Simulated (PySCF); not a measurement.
Gas-phase reaction: ZnCl₂ + 2 H → ZnH₂ + Cl₂

Energies from PySCF, thermal terms from the rigid-rotor harmonic-oscillator model, ideal gas at 1 bar. † marks an energy on the PBE0/def2-TZVP geometry and frequencies; other levels use their own. MP2 and CCSD(T) freeze the core. 6-31G* has spherical d functions here. Open shells (unrestricted): H (multiplicity 2); the rest are closed-shell singlets. B3LYP is the form with VWN-RPA correlation. Zn: all electrons, no relativistic terms. ZnH₂: computed as isolated molecules; such fragments, hydroxides, amides, oligomers or adducts are transient or little studied in the gas. MP2 isn't extrapolated to the basis-set limit; its ΔH°(298 K) is 58.9 kJ in def2-SVP and 17.6 kJ in def2-TZVPP. CCSD(T) isn't extrapolated to the basis-set limit; its ΔH°(298 K) is 14.8 kJ in def2-SVP and -18.6 kJ in def2-TZVPP. The harmonic model lacks anharmonicity and excited electronic states, which grow with temperature; levels with a mode under 35 cm⁻¹ are left out. Soft modes under 120 cm⁻¹ make the harmonic entropy rough for ZnCl₂.

| level | ΔE electronic, kJ | ΔH°(298 K), kJ | ΔS°(298 K), J/K | ΔG°(1600 K), kJ |
|---|---|---|---|---|
| B3LYP/6-31G* | -12 | 6 | -83 | 165 |
| BLYP/def2-TZVP† | -76 | -56 | -82 | 104 |
| CCSD(T)/def2-SVP† | -5 | 15 | -82 | 175 |
| CCSD(T)/def2-TZVPP† | -38 | -19 | -82 | 142 |
| M06-2X/def2-TZVP† | -11 | 9 | -82 | 169 |
| MP2/def2-SVP† | 39 | 59 | -82 | 219 |
| PBE0/def2-TZVP | -27 | -8 | -82 | 153 |
| r2SCAN/def2-TZVP† | -30 | -11 | -82 | 150 |
| ωB97X-V/def2-TZVP† | -34 | -14 | -82 | 146 |
ΔH° is lowest at BLYP/def2-TZVP† and highest at MP2/def2-SVP†. No reference value is set beside these.
